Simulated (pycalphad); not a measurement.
All values are pycalphad results on the COST 507 light-alloy database (1999) (1 atm), not direct measurements. The database dates from 1999; later assessments differ in places, in temperatures and in the compounds included. Amounts are mole fractions of atoms.

Question: Give the equilibrium state of Al-25.27Ta (wt.%) at 1027 °C.

Answer: LIQUID, fraction 0.820, with 2.3 Ta wt.%; AL3M_D022, fraction 0.180, with 69.1 Ta wt.%.

Question: Give the equilibrium state of Al-25.27Ta (wt.%) at 527 °C.

Answer: 
```
T = 800.00 K, P = 101325 Pa, N = 1 mol of atoms
G = -36055 J/mol, H = 7540 J/mol, S = 54.49 J/(mol K)  (SER reference)
chemical potentials (J/mol): Al -30175, Ta -152676
phase             fraction      x(Al)      x(Ta)
FCC_A1              0.8090     0.9997   0.000323
AL3M_D022           0.1910     0.7500     0.2500
```

Database names, with the compositions (at.%) that they take in these runs: AL3M_D022: Al 75 Ta 25. FCC_A1 is fcc.
